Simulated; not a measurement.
# InAg (Pm-3m): Grüneisen parameters

Wanted: mode Grüneisen parameters of InAg (Pm-3m).

Program: an electronic-structure code. Level of theory: DFT PBEsol, scalar-relativistic, plane waves, PAW; PAW set soft_1. Results are calculated unless marked as measured.

Report form: the programs' logs are mostly left out.

### 1. Starting point

Symmetry: Pm-3m, No. 221, cubic system. Conventional cell: a = 3.424 Å, b = 3.424 Å, c = 3.424 Å, α = 90.00°, β = 90.00°, γ = 90.00°. Nearest to In lie 8 Ag at 2.97 Å. Ag has 8 In at 2.97 Å nearest. Farther neighbours are not listed.

Structure file:

```cif
data_structure
_symmetry_space_group_name_H-M 'Pm-3m'
_symmetry_Int_Tables_number 221
_cell_length_a 3.4243
_cell_length_b 3.4243
_cell_length_c 3.4243
_cell_angle_alpha 90.000
_cell_angle_beta 90.000
_cell_angle_gamma 90.000
_cell_volume 40.15
loop_
_atom_site_label
_atom_site_type_symbol
_atom_site_symmetry_multiplicity
_atom_site_Wyckoff_symbol
_atom_site_fract_x
_atom_site_fract_y
_atom_site_fract_z
_atom_site_occupancy
In1 In 1 b 0.50000 0.50000 0.50000 1
Ag1 Ag 1 a 0.00000 0.00000 0.00000 1
```

### 2. Phonons on a q mesh

The cell comes from relaxations at this level that are not shown. Stability and thermal properties need the whole zone. Linear response on a 4×4×4 q mesh gives force constants as far as a supercell of that size would.

Contents of input.yaml:

```yaml
crystal:
  lattice:
    - [3.4242816456, 0.0, 0.0]
    - [0.0, 3.4242816456, 0.0]
    - [0.0, 0.0, 3.4242816456]
  atoms:
    - { symbol: In, position: [0.5, 0.5, 0.5] }
    - { symbol: Ag, position: [0.0, 0.0, 0.0] }
kpoints:
  mp_grid: { grid: [12, 12, 12] }
hamiltonian:
  xc: pbesol
  pseudopotentials: { kind: paw, paw: { folder: soft_1 }, xc_functional: pbe }
scf:
  occupations: { method: methfessel_paxton, width: 0.2 }
output:
  eigenvalues: true
phonons:
  method: dfpt
  qmesh: [4, 4, 4]
  temperatures: { t_max: 1000, t_step: 50 }
  qpath:
    path:
      - [[0.0, 0.0, 0.0], [0.0, 0.5, 0.0], [0.5, 0.5, 0.0], [0.0, 0.0, 0.0], [0.5, 0.5, 0.5], [0.0, 0.5, 0.0]]
      - [[0.5, 0.5, 0.5], [0.5, 0.5, 0.0]]
    npoints: 10
```

On the command line:

```bash
$ dft run input.yaml --threads 4 --pin off --max-ram 10240MiB --backend cpu --events-out ev --progress --plain --runs-dir out
```

The job ended after 4.8 min (4 threads of Arm Neoverse V1, shared host; peak memory 2.1 GiB).

Numbers from this step:

```yaml
volume_per_atom: 20.08 Å³
gap_on_the_k_mesh: 0 eV
sum_rule_residual_before_enforcement: 1.81e-5 eV/Å²
lowest_frequency_on_the_path: -47.05 cm⁻¹
point_group: m-3m
highest_frequency_on_the_path_or_at_a_solved_wavevector: 136.8 cm⁻¹
highest_optical_mode_at_the_zone_centre_no_lo_to_term: 105.2 cm⁻¹
lowest_optical_zone_centre_mode: 105.2 cm⁻¹
lowest_mode_on_the_q_mesh_acoustic_modes_at_gamma_apart: -47.05 cm⁻¹
```

Frequencies (cm⁻¹) solved at each irreducible wavevector; negative means imaginary. Frequencies by wavevector, by row:

```
q in reciprocal lattice units  star  mode 1  mode 2  mode 3  mode 4  mode 5  mode 6
                        0 0 0     1       0       0       0   105.2   105.2   105.2
                     0 0 0.25     6    32.5    32.5    54.9    95.2    95.2   110.7
                     0 0 -0.5     3    62.6    62.6    73.2    73.2    76.3   113.4
                  0 0.25 0.25    12   -27.1    47.5    67.6    88.5   101.6   121.7
                  0 0.25 -0.5    12    22.3      44    71.5    74.3   119.1     130
                  0 -0.5 -0.5     3     -47     -47    71.9    71.9   136.8   136.8
               0.25 0.25 0.25     8    26.6    26.6    54.5   112.1   112.1   115.9
               0.25 0.25 -0.5    12   -14.7    39.1    64.5    90.4     120   124.7
               0.25 -0.5 -0.5     6     9.6     9.6    70.9    91.1   125.9   125.9
               -0.5 -0.5 -0.5     1    66.5    66.5    66.5    98.8    98.8    98.8
```

Symmetry leaves 10 wavevectors to solve. The lowest mode among them, the acoustic zeros apart, lies at q = (0, -0.5, -0.5) and is imaginary, 47.0i cm⁻¹, so the energy falls along it.

### 3. Relaxing at another volume, volume ratio 0.97

The volume is scaled by 0.97 and held; symmetry leaves nothing to relax, so this is a single point. The modes can then be followed against volume.

input.yaml, the sections that differ from step 2:

```yaml
crystal:
  lattice:
    - [3.3896905771, 0.0, 0.0]
    - [0.0, 3.3896905771, 0.0]
    - [0.0, 0.0, 3.3896905771]
  atoms:
    - { symbol: In, position: [0.5, 0.5, 0.5] }
    - { symbol: Ag, position: [0.0, 0.0, 0.0] }
output:
  forces: true
  stress: true
  eigenvalues: true
# kpoints, hamiltonian, scf: as in step 2
# phonons: removed
```

The job ended after 1.1 s (4 threads; peak memory 0.36 GiB).

Numbers from this step:

```
pressure        : 2.371 GPa
volume per atom : 19.47 Å³
```

The run ends at a pressure of 2.37 GPa.

### 4. Phonons at the other volume, volume ratio 0.97

The phonons are repeated at this volume on the same k and q meshes.

Edit input.yaml of step 3 so:

```diff
@@ -16,4 +16,11 @@
 output:
-  forces: true
-  stress: true
   eigenvalues: true
+phonons:
+  method: dfpt
+  qmesh: [4, 4, 4]
+  temperatures: { t_max: 1000, t_step: 50 }
+  qpath:
+    path:
+      - [[0.0, 0.0, 0.0], [0.0, 0.5, 0.0], [0.5, 0.5, 0.0], [0.0, 0.0, 0.0], [0.5, 0.5, 0.5], [0.0, 0.5, 0.0]]
+      - [[0.5, 0.5, 0.5], [0.5, 0.5, 0.0]]
+    npoints: 10
```

It took 4.7 min on 4 threads; peak memory 2 GiB; 18 min of CPU time.

Numbers from this step:

| Quantity | Value |
| --- | --- |
| sum-rule residual before enforcement | 1.97e-5 eV/Å² |
| lowest frequency on the path | -48.90 cm⁻¹ |
| highest frequency on the path or at a solved wavevector | 147.6 cm⁻¹ |
| highest optical mode at the zone centre (no LO-TO term) | 114.3 cm⁻¹ |
| lowest optical zone-centre mode | 114.3 cm⁻¹ |
| lowest mode on the q mesh (acoustic modes at Γ apart) | -48.9 cm⁻¹ |

Frequencies (cm⁻¹) solved at each irreducible wavevector; negative means imaginary. Frequencies by wavevector, by row:

```csv
q in reciprocal lattice units,star,mode 1,mode 2,mode 3,mode 4,mode 5,mode 6
0 0 0,1,0,0,0,114.3,114.3,114.3
0 0 0.25,6,36,36,60.2,103.5,103.5,119
0 0 -0.5,3,68.8,68.8,79.4,79.4,85,122.3
0 0.25 0.25,12,-28.4,52.4,74.9,96.7,109.3,131.9
0 0.25 -0.5,12,27.3,48,78.3,80.7,128.7,139.4
0 -0.5 -0.5,3,-48.9,-48.9,78.8,79.1,147.6,147.6
0.25 0.25 0.25,8,30.3,30.3,59.7,121,121,124.6
0.25 0.25 -0.5,12,5.9,43.5,71.4,97.2,129.6,134.7
0.25 -0.5 -0.5,6,18.8,18.8,78.6,98.4,135.4,135.4
-0.5 -0.5 -0.5,1,74.4,74.4,74.4,106.1,106.1,106.1
```

The highest optical mode at the zone centre (no LO-TO term) is 114.3 cm⁻¹, +9.1 cm⁻¹ against the base run.

### 5. Relaxing at another volume, volume ratio 1.03

The volume is scaled by 1.03 and held; symmetry leaves nothing to relax, so this is a single point. The modes can then be followed against volume.

input.yaml, the sections that differ from step 4:

```yaml
crystal:
  lattice:
    - [3.4581876293, 0.0, 0.0]
    - [0.0, 3.4581876293, 0.0]
    - [0.0, 0.0, 3.4581876293]
  atoms:
    - { symbol: In, position: [0.5, 0.5, 0.5] }
    - { symbol: Ag, position: [0.0, 0.0, 0.0] }
output:
  forces: true
  stress: true
  eigenvalues: true
# kpoints, hamiltonian, scf: as in step 4
# phonons: removed
```

The job ended after 1.1 s (4 threads; peak memory 0.36 GiB; 3.6 s of CPU time).

This step gave:

- pressure: -1.949 GPa
- volume per atom: 20.68 Å³

The run ends at a pressure of -1.95 GPa.

### 6. Phonons at the other volume, volume ratio 1.03

Edit input.yaml of step 5 so:

```diff
@@ -16,4 +16,11 @@
 output:
-  forces: true
-  stress: true
   eigenvalues: true
+phonons:
+  method: dfpt
+  qmesh: [4, 4, 4]
+  temperatures: { t_max: 1000, t_step: 50 }
+  qpath:
+    path:
+      - [[0.0, 0.0, 0.0], [0.0, 0.5, 0.0], [0.5, 0.5, 0.0], [0.0, 0.0, 0.0], [0.5, 0.5, 0.5], [0.0, 0.5, 0.0]]
+      - [[0.5, 0.5, 0.5], [0.5, 0.5, 0.0]]
+    npoints: 10
```

Run time: 4.9 min. Hardware: 4 threads; peak memory 2 GiB.

This step gave:

* sum-rule residual before enforcement: 1.43e-5 eV/Å²
* lowest frequency on the path: -45.29 cm⁻¹
* highest frequency on the path or at a solved wavevector: 127 cm⁻¹
* highest optical mode at the zone centre (no LO-TO term): 96.67 cm⁻¹
* lowest optical zone-centre mode: 96.67 cm⁻¹
* lowest mode on the q mesh (acoustic modes at Γ apart): -45.29 cm⁻¹

Frequencies (cm⁻¹) solved at each irreducible wavevector; negative means imaginary. Frequencies by wavevector, by row:

| q in reciprocal lattice units | star | mode 1 | mode 2 | mode 3 | mode 4 | mode 5 | mode 6 |
| --- | --- | --- | --- | --- | --- | --- | --- |
| 0 0 0 | 1 | 0 | 0 | 0 | 96.7 | 96.7 | 96.7 |
| 0 0 0.25 | 6 | 29.1 | 29.1 | 49.8 | 87.3 | 87.3 | 102.9 |
| 0 0 -0.5 | 3 | 56.5 | 56.5 | 67.3 | 67.3 | 68.3 | 105.8 |
| 0 0.25 0.25 | 12 | -25.7 | 42.9 | 60.6 | 80.7 | 94.3 | 112 |
| 0 0.25 -0.5 | 12 | 17 | 40.2 | 65.1 | 68.4 | 110 | 121.2 |
| 0 -0.5 -0.5 | 3 | -45.3 | -45.3 | 65.1 | 65.4 | 127 | 127 |
| 0.25 0.25 0.25 | 8 | 23.1 | 23.1 | 49.4 | 103.8 | 103.8 | 107.9 |
| 0.25 0.25 -0.5 | 12 | -20.2 | 34.8 | 57.9 | 84 | 110.9 | 115.5 |
| 0.25 -0.5 -0.5 | 6 | -10.9 | -10.9 | 63.5 | 84.2 | 117 | 117 |
| -0.5 -0.5 -0.5 | 1 | 58.9 | 58.9 | 58.9 | 92.1 | 92.1 | 92.1 |

The highest optical mode at the zone centre (no LO-TO term) is 96.7 cm⁻¹, -8.6 cm⁻¹ against the base run.

### 7. Grüneisen parameters

The Grüneisen parameter of a mode is minus the logarithmic change of its frequency with volume, −d ln ω / d ln V; weighted by heat capacity it gives the expansion.

Numbers from this step:

| Item | Value |
| --- | --- |
| bulk modulus | 72 GPa |

Phonon branches along the path, in cm⁻¹:

| point | branch 1 | branch 2 | branch 3 | branch 4 | branch 5 | branch 6 |
| --- | --- | --- | --- | --- | --- | --- |
| Γ | 0 | 0 | 0 | 105 | 105 | 105 |
| halfway | 32 | 32 | 55 | 95 | 95 | 111 |
| X | 63 | 63 | 73 | 73 | 76 | 113 |
| halfway | 22 | 44 | 72 | 74 | 119 | 130 |
| M | -47 | -47 | 72 | 72 | 137 | 137 |
| halfway | -27 | 48 | 68 | 88 | 102 | 122 |
| Γ | 0 | 0 | 0 | 105 | 105 | 105 |
| halfway | 27 | 27 | 54 | 112 | 112 | 116 |
| R | 66 | 66 | 66 | 99 | 99 | 99 |
| halfway | -15 | 39 | 64 | 90 | 120 | 125 |
| X | 63 | 63 | 73 | 73 | 76 | 113 |
| jump to R | 66 | 66 | 66 | 99 | 99 | 99 |
| halfway | 10 | 10 | 71 | 91 | 126 | 126 |
| M | -47 | -47 | 72 | 72 | 137 | 137 |

The same for volume x 0.97:

| point | branch 1 | branch 2 | branch 3 | branch 4 | branch 5 | branch 6 |
| --- | --- | --- | --- | --- | --- | --- |
| Γ | 0 | 0 | 0 | 114 | 114 | 114 |
| X | 69 | 69 | 79 | 79 | 85 | 122 |
| M | -49 | -49 | 79 | 79 | 148 | 148 |
| Γ | 0 | 0 | 0 | 114 | 114 | 114 |
| R | 74 | 74 | 74 | 106 | 106 | 106 |
| X | 69 | 69 | 79 | 79 | 85 | 122 |
| R | 74 | 74 | 74 | 106 | 106 | 106 |
| M | -49 | -49 | 79 | 79 | 148 | 148 |

The same for volume x 1.03:

| point | branch 1 | branch 2 | branch 3 | branch 4 | branch 5 | branch 6 |
| --- | --- | --- | --- | --- | --- | --- |
| Γ | 0 | 0 | 0 | 97 | 97 | 97 |
| X | 56 | 56 | 67 | 67 | 68 | 106 |
| M | -45 | -45 | 65 | 65 | 127 | 127 |
| Γ | 0 | 0 | 0 | 97 | 97 | 97 |
| R | 59 | 59 | 59 | 92 | 92 | 92 |
| X | 56 | 56 | 67 | 67 | 68 | 106 |
| R | 59 | 59 | 59 | 92 | 92 | 92 |
| M | -45 | -45 | 65 | 65 | 127 | 127 |

### 8. Results

```yaml
bulk_modulus: 72 GPa
```

What this shows: No expansion is given, because modes are imaginary at one volume or more. The highest optical mode at Γ goes from 114 to 97 cm⁻¹ as the cell grows, a Grüneisen parameter of 2.79. Branches are matched by rank, so values near crossings are rough. With no gap, or one that is small against the smearing, the frequencies hang on the k mesh and the smearing, most of all near Kohn anomalies. The PAW files were made for PBE and serve the other functionals too.

[Logs are printed without paths, hosts, clocks, repeated set-up lines and the standing remarks that a program may print on its own settings, such as how far it seeks lower states.]

[Hosts, paths, dates, database ids (printed as entryN), source tags and the programs' standing remarks are cut or masked in the printed files.]
